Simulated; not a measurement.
```
CELL_PARAMETERS angstrom
      0.00000     2.77071     2.77071
      2.77071     0.00000     2.77071
      2.77071     2.77071     0.00000
ATOMIC_POSITIONS crystal
  Si 0.00000 0.00000 0.00000
  Co 0.50000 0.50000 0.50000
  Co 0.25000 0.25000 0.25000
  Co 0.75000 0.75000 0.75000
```

Give it as an XYZ file.


```xyz
4
Lattice="0.0000 2.7707 2.7707 2.7707 0.0000 2.7707 2.7707 2.7707 0.0000" Properties=species:S:1:pos:R:3 pbc="T T T"
Si     0.0000     0.0000     0.0000
Co     2.7707     2.7707     2.7707
Co     1.3854     1.3854     1.3854
Co     4.1561     4.1561     4.1561
```

Cell and atoms are relaxed ones (r2SCAN, magnetic, in a state not proven the lowest, no dispersion term). These elements were put into this structure type; it need not be a real phase. (spglib and pymatgen; tolerance 0.01 Å.)
